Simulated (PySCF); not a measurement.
Gas-phase reaction: 2 GeF2 + 6 O ⇌ Ge2O2 + 4 FO

Method: PySCF energies plus ideal-gas RRHO corrections (1 bar). † marks an energy on the PBE0/def2-TZVP geometry and frequencies; other levels use their own. Open shells (unrestricted): O (multiplicity 3), FO (multiplicity 2); the rest are closed-shell singlets. Spin-orbit splitting is ignored; it lowers the true energy and changes the entropy of O, FO. Ge: all electrons, no relativistic terms. Ge2O2: computed as isolated molecules; such fragments, hydroxides, amides, oligomers or adducts are transient or little studied in the gas.

HF/def2-TZVP† gives ΔH°(298 K) = 806 kJ.

What do PBE0/def2-TZVP, BLYP/def2-TZVP†, PBE0/def2-SVP† give?

PBE0/def2-TZVP: -310 kJ; BLYP/def2-TZVP†: -464 kJ; PBE0/def2-SVP†: -326 kJ. For scale, ΔH°(298 K) is 806 kJ at this level, -304 kJ at ωB97M-V/def2-TZVP†, and runs from -1929 to 843 kJ over the 20 levels computed.
